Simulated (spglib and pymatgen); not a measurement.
RbAlSi₃O₈ in P-1

Space group P-1 (No. 2); a = 7.3628 Å, b = 7.7870 Å, c = 8.1004 Å, α = 111.22°, β = 105.40°, γ = 103.29°

```tsv
atom	site	symmetry	x	y	z
Rb	2i	1	0.1462	0.2963	0.2933
Al	2i	1	0.2193	0.8174	0.2030
Si	2i	1	0.2295	0.2014	0.8246
Si	2i	1	0.6573	0.3957	0.1532
Si	2i	1	0.6498	0.1595	0.3944
O	2i	1	0.7159	0.3358	0.3292
O	2i	1	0.4071	0.0515	0.2971
O	2i	1	0.4101	0.2981	0.0393
O	2i	1	0.2579	0.7260	0.3734
O	2i	1	0.2711	0.3608	0.7365
O	2i	1	0.7774	0.3326	0.0165
O	2i	1	0.7649	0.0056	0.3207
O	2i	1	0.0168	0.1539	0.8507
```

Q: Do the factor-group analysis of the Γ-point phonons.

A: Point group -1, 26 atoms in the primitive cell, 78 modes. Γ = 39Ag + 39Au. Acoustic: 3Au. IR active: 36Au. Raman active: 39Ag. Silent: none. (Labels as in phonopy's character tables, standard setting.)

Q: Can this crystal be polar, piezoelectric or chiral, and how many independent tensor components has it?

A: 
| Item | Result |
|---|---|
| Point group | -1 |
| Centre of inversion | yes |
| Chiral (Sohncke) group | no |
| Spontaneous polarisation | forbidden |
| Dielectric tensor | 6 independent; non-zero ε11, ε22, ε33, ε23, ε13, ε12 |
| Piezoelectric tensor | all zero |
| Elastic tensor | 21 independent; non-zero C11, C12, C13, C14, C15, C16, C22, C23, C24, C25, C26, C33, C34, C35, C36, C44, C45, C46, C55, C56, C66 |

(Cartesian frame: a along x, b in the xy plane; Voigt indices.)

Coordinates from mp-1219605 of the Materials Project (computed, not measured). (spglib and pymatgen; tolerance 0.01 Å.)
